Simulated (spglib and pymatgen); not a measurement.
YbRh: a form to analyse

YbRh has the cubic space group Pm-3m (No. 221), the CsCl type structure, Pearson symbol cP2. Lattice parameters: a = b = c = 3.3207 Å, α = β = γ = 90.00°. Yb on 1b is surrounded by 8 Rh at 2.876 Å and 6 Yb at 3.321 Å. Rh on 1a has 8 Yb at 2.876 Å and 6 Rh at 3.321 Å. (Neighbours: up to the widest gap in distance over summed covalent radii, below 1.35, at either atom.)

Task: List the strongest reflections for neutron radiation (λ = 1.5401 Å).

Result: Simulated powder pattern, neutron, λ = 1.5401 Å (kinematic, ideal powder, no thermal factors, coherent scattering alone; the 30 strongest lines at most, above 1 %, up to 2θ = 90°):

| 2θ (°) | I/Imax (%) | hkl |
|---|---|---|
| 26.82 | 12 | (100) |
| 38.29 | 100 | (110) |
| 47.36 | 5.9 | (111) |
| 55.26 | 27 | (200) |
| 62.47 | 11 | (210) |
| 69.22 | 77 | (211) |
| 81.97 | 31 | (220) |
| 88.16 | 9.3 | (221)+(300) |

The structure is the DFT-relaxed one (GGA, GGA+U or r2SCAN) of Materials Project entry mp-567089. Analysis: spglib and pymatgen, 0.01 Å.
